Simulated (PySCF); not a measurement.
Gas-phase reaction: 5 GeHCl + GeH3Cl → 3 GeCl2 + Ge3H8

Method: PySCF energies plus ideal-gas RRHO corrections (1 bar). † marks an energy on the PBE0/def2-TZVP geometry and frequencies; other levels use their own. MP2 and CCSD(T) freeze the core. All species are closed-shell singlets. Ge: all electrons, no relativistic terms. GeHCl: computed as isolated molecules; such fragments, hydroxides, amides, oligomers or adducts are transient or little studied in the gas. MP2 isn't extrapolated to the basis-set limit; its ΔH°(298 K) is -504.6 kJ in def2-SVP and -527.6 kJ in def2-TZVPP. CCSD(T) isn't extrapolated to the basis-set limit. The harmonic model lacks anharmonicity and excited electronic states, which grow with temperature; levels with a mode under 35 cm⁻¹ are left out. Internal rotation in Ge3H8 is treated as a harmonic vibration of one conformer, which makes the entropy rough.

| level | ΔE electronic, kJ | ΔH°(298 K), kJ | ΔS°(298 K), J/K | ΔG°(1600 K), kJ |
|---|---|---|---|---|
| CCSD(T)/def2-SVP† | -482 | -460 | -313 | 7 |
| M06-2X/def2-TZVP† | -473 | -451 | -313 | 15 |
| MP2/def2-SVP† | -527 | -505 | -313 | -38 |
| MP2/def2-TZVPP† | -550 | -528 | -313 | -61 |
| PBE/def2-SVP | -516 | -494 | -309 | -33 |
| PBE0/def2-SVP† | -526 | -503 | -313 | -37 |
| r2SCAN/def2-TZVP† | -541 | -518 | -313 | -52 |
| ωB97X-V/def2-TZVP† | -508 | -485 | -313 | -19 |
ΔH° is lowest at MP2/def2-TZVPP† and highest at M06-2X/def2-TZVP†. No reference value is set beside these.
